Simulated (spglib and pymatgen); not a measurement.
**VH$_{2}$ in Fm-3m**

Space group Fm-3m (No. 225); a = b = c = 4.1952 Å, α = β = γ = 90.00°

```json
[
 {"atom": "V", "site": "4a", "symmetry": "m-3m", "x": "0.0000", "y": "0.0000", "z": "0.0000"},
 {"atom": "H", "site": "8c", "symmetry": "-43m", "x": "0.2500", "y": "0.2500", "z": "0.2500"}
]
```

Question: How many optical modes are there at Γ, of which symmetry, and which show in IR and Raman spectra?

Answer: Point group m-3m, 3 atoms in the primitive cell, 9 modes. Γ = T2g + 2T1u. Acoustic: T1u. IR active: T1u. Raman active: T2g. Silent: none. (Labels as in phonopy's character tables, standard setting.)

The structure is the DFT-relaxed one (GGA, GGA+U or r2SCAN) of Materials Project entry mp-24728. Worked out with spglib and pymatgen to 0.01 Å.
